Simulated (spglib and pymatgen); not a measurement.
Sm₁₁In₉Ni₄ structure problem

```yaml
crystal:
  lattice:
    - [7.32019, -10.97783, 0.00000]
    - [7.32019, 10.97783, 0.00000]
    - [0.00000, 0.00000, 3.70539]
  atoms:
    - { symbol: Sm, position: [0.41660, 0.07920, 0.00000] }
    - { symbol: Sm, position: [0.58340, 0.92080, 0.00000] }
    - { symbol: Sm, position: [0.07920, 0.41660, 0.00000] }
    - { symbol: Sm, position: [0.92080, 0.58340, 0.00000] }
    - { symbol: Sm, position: [0.16130, 0.83870, 0.00000] }
    - { symbol: Sm, position: [0.83870, 0.16130, 0.00000] }
    - { symbol: Sm, position: [0.37480, 0.62520, 0.00000] }
    - { symbol: Sm, position: [0.62520, 0.37480, 0.00000] }
    - { symbol: Sm, position: [0.31320, 0.31320, 0.00000] }
    - { symbol: Sm, position: [0.68680, 0.68680, 0.00000] }
    - { symbol: Sm, position: [0.00000, 0.00000, 0.00000] }
    - { symbol: In, position: [0.36730, 0.83850, 0.50000] }
    - { symbol: In, position: [0.63270, 0.16150, 0.50000] }
    - { symbol: In, position: [0.83850, 0.36730, 0.50000] }
    - { symbol: In, position: [0.16150, 0.63270, 0.50000] }
    - { symbol: In, position: [0.22020, 0.08040, 0.50000] }
    - { symbol: In, position: [0.77980, 0.91960, 0.50000] }
    - { symbol: In, position: [0.08040, 0.22020, 0.50000] }
    - { symbol: In, position: [0.91960, 0.77980, 0.50000] }
    - { symbol: In, position: [0.50000, 0.50000, 0.50000] }
    - { symbol: Ni, position: [0.44880, 0.24540, 0.50000] }
    - { symbol: Ni, position: [0.55120, 0.75460, 0.50000] }
    - { symbol: Ni, position: [0.24540, 0.44880, 0.50000] }
    - { symbol: Ni, position: [0.75460, 0.55120, 0.50000] }
```

Q: Find the space group, the conventional cell and the occupied Wyckoff positions.

A: Orthorhombic, point group mmm, Pearson symbol oS48; the primitive cell holds 24 atoms. Sites, in one of the equivalent choices of origin:

Space group Cmmm (No. 65); a = 14.640 Å, b = 21.956 Å, c = 3.705 Å, α = β = γ = 90.00°

```json
[
 {"atom": "Sm", "site": "8p", "symmetry": "..m", "x": "0.2479", "y": "0.1687", "z": "0.0000"},
 {"atom": "Sm", "site": "4i", "symmetry": "m2m", "x": "0.0000", "y": "0.1613", "z": "0.0000"},
 {"atom": "Sm", "site": "4i", "symmetry": "m2m", "x": "0.0000", "y": "0.3748", "z": "0.0000"},
 {"atom": "Sm", "site": "4g", "symmetry": "2mm", "x": "0.3132", "y": "0.0000", "z": "0.0000"},
 {"atom": "Sm", "site": "2a", "symmetry": "mmm", "x": "0.0000", "y": "0.0000", "z": "0.0000"},
 {"atom": "In", "site": "8q", "symmetry": "..m", "x": "0.1029", "y": "0.2644", "z": "0.5000"},
 {"atom": "In", "site": "8q", "symmetry": "..m", "x": "0.1503", "y": "0.0699", "z": "0.5000"},
 {"atom": "In", "site": "2c", "symmetry": "mmm", "x": "0.0000", "y": "0.5000", "z": "0.5000"},
 {"atom": "Ni", "site": "8q", "symmetry": "..m", "x": "0.3471", "y": "0.1017", "z": "0.5000"}
]
```

Coordinates from mp-1191859 of the Materials Project (computed, not measured). Worked out with spglib and pymatgen to 0.01 Å.
